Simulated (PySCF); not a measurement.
Gas-phase reaction: 4 Al(CH3)Cl2 + C2H2 (acetylene) ⇌ Al(CH3)2Cl + 3 AlCl + 4 CH2Cl

Energies from PySCF, thermal terms from the rigid-rotor harmonic-oscillator model, ideal gas at 1 bar. † marks an energy on the PBE0/def2-TZVP geometry and frequencies; other levels use their own. MP2 freezes the core. Open shells (unrestricted): CH2Cl (multiplicity 2); the rest are closed-shell singlets. Methyl groups turn as free rotors in Al(CH3)Cl2, Al(CH3)2Cl. Al(CH3)Cl2, Al(CH3)2Cl, CH2Cl: computed as isolated molecules; such fragments, hydroxides, amides, oligomers or adducts are transient or little studied in the gas. MP2 isn't extrapolated to the basis-set limit; its ΔH°(298 K) is 1620.3 kJ in def2-SVP and 1616.8 kJ in def2-TZVPP. The harmonic model lacks anharmonicity and excited electronic states, which grow with temperature; levels with a mode under 35 cm⁻¹ are left out.

| level | ΔE electronic, kJ | ΔH°(298 K), kJ | ΔS°(298 K), J/K | ΔG°(1200 K), kJ |
|---|---|---|---|---|
| MP2/def2-TZVPP† | 1645 | 1617 | 478 | 1052 |
| PBE/def2-SVP | 1487 | 1459 | 485 | 887 |
| PBE/def2-TZVP† | 1443 | 1415 | 478 | 850 |
| PBE0/def2-QZVP† | 1478 | 1450 | 478 | 885 |
| ωB97M-V/def2-TZVP† | 1530 | 1502 | 478 | 938 |
ΔH° is lowest at PBE/def2-TZVP† and highest at MP2/def2-TZVPP†. No reference value is set beside these.
